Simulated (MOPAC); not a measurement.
MOPAC input (PM3):

```
PM3 1SCF UHF MS=0.5 GEO-OK AUX(PRECISION=9) THREADS=1
Li3

Li   -1.19907200 1   -0.85376900 1    0.01581400 1
Li    1.58419000 1   -0.95596900 1   -0.00583800 1
Li   -0.38511700 1    1.80973800 1   -0.00997600 1
```

Output:

```
 *******************************************************************************
 **                                                                           **
 **                              MOPAC v23.2.5                                **
 **                                                                           **
 *******************************************************************************
 ** MOPAC's Digital Object Identifier: https://doi.org/10.5281/zenodo.6511958 **
 **                                                                           **
 ** Please cite the open-source release paper for use of this MOPAC version:  **
 ** J. E. Moussa and J. J. P. Stewart (2026)                                  **
 ** MOPAC: An open-source semiempirical molecular orbital program             **
 ** J. Open Source Softw., 11(119), 8025, https://doi.org/10.21105/joss.08025 **
 *******************************************************************************

                              PM3 CALCULATION RESULTS

 *******************************************************************************
 *  PM3        - The PM3 Hamiltonian to be used
 *  GEO-OK     - OVERRIDE INTERATOMIC DISTANCE AND OTHER SAFETY CHECKS
 *  UHF        - UNRESTRICTED HARTREE-FOCK CALCULATION
 *  MS=        - IN MECI, MAGNETIC COMPONENT OF SPIN =  0.5
 *  1SCF       - DO 1 SCF AND THEN STOP
 *  AUX        - OUTPUT AUXILIARY INFORMATION
 *******************************************************************************
PM3 1SCF UHF MS=0.5 GEO-OK AUX(PRECISION=9) THREADS=1
 Li3

   ATOM   CHEMICAL          X               Y               Z
  NUMBER   SYMBOL      (ANGSTROMS)     (ANGSTROMS)     (ANGSTROMS)

     1      Li         -1.19907200  *  -0.85376900  *   0.01581400  *
     2      Li          1.58419000  *  -0.95596900  *  -0.00583800  *
     3      Li         -0.38511700  *   1.80973800  *  -0.00997600  *

          CARTESIAN COORDINATES

    NO.       ATOM           X           Y           Z

     1        Li         -1.1991     -0.8538      0.0158
     2        Li          1.5842     -0.9560     -0.0058
     3        Li         -0.3851      1.8097     -0.0100

 Li: (PM3): E. ANDERS, R. KOCH, P. FREUNSCHT, J. COMP. CHEM 14 1301-1312  1993

           Empirical Formula: Li3  =     3 atoms

      MOLECULAR POINT GROUP   :   C2v

          UHF CALCULATION, NO. OF ALPHA ELECTRONS =    2
                           NO. OF BETA  ELECTRONS =    1

 -------------------------------------------------------------------------------
 PM3 1SCF UHF MS=0.5 GEO-OK AUX(PRECISION=9) THREADS=1
 Li3

     1SCF WAS SPECIFIED, SO BFGS WAS NOT USED
     SCF FIELD WAS ACHIEVED

                              PM3 CALCULATION
                                                       MOPAC v23.2.5 Linux

          FINAL HEAT OF FORMATION =         91.25812 KCAL/MOL =     381.82397 KJ/MOL

          COSMO AREA              =        121.88 SQUARE ANGSTROMS
          COSMO VOLUME            =        110.57 CUBIC ANGSTROMS

          IONIZATION POTENTIAL    =          4.780215 EV
          ALPHA SOMO LUMO (EV)    =         -4.780 -1.285
          BETA  SOMO LUMO (EV)    =         -5.782 -1.173
          NO. OF ALPHA ELECTRONS  =          2
          NO. OF BETA  ELECTRONS  =          1
          MOLECULAR WEIGHT        =         20.8200         POINT GROUP:  C2v

          MOLECULAR DIMENSIONS (Angstroms)

            Atom       Atom       Distance
           Li     3   Li     2     3.39519
           Li     1   Li     3     2.20808
           Li     2   Li     3     0.00000

          SCF CALCULATIONS        =          1

   ATOM   CHEMICAL          X               Y               Z
  NUMBER   SYMBOL      (ANGSTROMS)     (ANGSTROMS)     (ANGSTROMS)

     1      Li         -1.19907200  *  -0.85376900  *   0.01581400  *
     2      Li          1.58419000  *  -0.95596900  *  -0.00583800  *
     3      Li         -0.38511700  *   1.80973800  *  -0.00997600  *

                             CARTESIAN COORDINATES

   1   Li       -1.199072000    -0.853769000     0.015814000
   2   Li        1.584190000    -0.955969000    -0.005838000
   3   Li       -0.385117000     1.809738000    -0.009976000

           Empirical Formula: Li3  =     3 atoms

      MOLECULAR POINT GROUP   :   C2v

          ALPHA EIGENVALUES
  -6.05731  -4.78022  -1.28457  -0.83218  -0.80482  -0.52450  -0.18507   0.22029
   0.63248   0.66948   0.87821   0.91780

           BETA EIGENVALUES
  -5.78241  -1.17261  -1.07373  -0.77970  -0.52522  -0.27557  -0.12937   0.31153
   0.69888   0.72739   0.91523   1.00843

              NET ATOMIC CHARGES AND DIPOLE CONTRIBUTIONS

  ATOM NO.   TYPE          CHARGE      No. of ELECS.   s-Pop       p-Pop
    1         Li           0.095695        0.9043     0.64245     0.26186
    2         Li          -0.047849        1.0478     0.86495     0.18290
    3         Li          -0.047847        1.0478     0.86494     0.18290
 DIPOLE           X         Y         Z       TOTAL
 POINT-CHG.    -0.827    -0.589     0.011     1.015
 HYBRID         0.812     0.578    -0.011     0.996
 SUM           -0.015    -0.011     0.000     0.019

          ATOMIC ORBITAL ELECTRON POPULATIONS

     Atom    s        px        py        pz
    1 Li   0.64245   0.12778   0.13407   0.00001
    2 Li   0.86495   0.12721   0.05569   0.00000
    3 Li   0.86494   0.02640   0.15650   0.00001

                    (SZ)    =    0.500000
                    (S**2)  =    0.834932

          ATOMIC ORBITAL SPIN POPULATIONS

    Atom   Total    s     px     py     pz
         Atomic
    1 Li -0.0418 -0.188  0.051  0.095  0.000
    2 Li  0.5209  0.543 -0.042  0.020  0.000
    3 Li  0.5209  0.543  0.025 -0.046 -0.000

 **********************
 *                    *
 * JOB ENDED NORMALLY *
 *                    *
 **********************

 == MOPAC DONE ==
```

The geometry given is a B3LYP-D3(BJ)/def2-TZVP minimum.
